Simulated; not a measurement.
What each level gives and costs: Rb₃YF₆ (Fm-3m, 10 atoms in the cell)

Cell: a = 6.9103 Å, b = 6.9103 Å, c = 6.9103 Å, α = 60.00°, β = 60.00°, γ = 60.00°.

Program: an electronic-structure code, default PAW files made with PBE; each row names its functional.

Base settings: basis.ecutwfc = 30.9 Ry; kpoints.mp_grid.grid = 3 3 3; hamiltonian.xc = hse06; hamiltonian.pseudopotentials = {kind: paw} (the program's default PAW files); scf.occupations.method = fixed.

Differences are taken from HSE06, a reference of convenience: it is no measurement, and no ranking of the functionals follows.

Core times come from one kind of shared machine and are given to one figure; runs under 30 s give none.

The starting cell comes from a database of computed structures (which also holds hypothetical and non-ambient phases and stackings), without a prior relaxation at this level. Its lattice was rescaled by a random factor within 2.5 % of one. The program's pressure includes its estimate of the finite-basis (Pulay) stress.

```tsv
level	gap on the mesh less reference (eV)	pressure less reference (GPa)	largest difference in the force on any atom (eV/Å)	core time / reference (rough)
PBEsol	-2.029	-0.68	0.032	–
PBE0	0.776	-0.01	0.003	0.9
HSE06	0.000	0.00	0.000	1
```

Keys are those of the program.
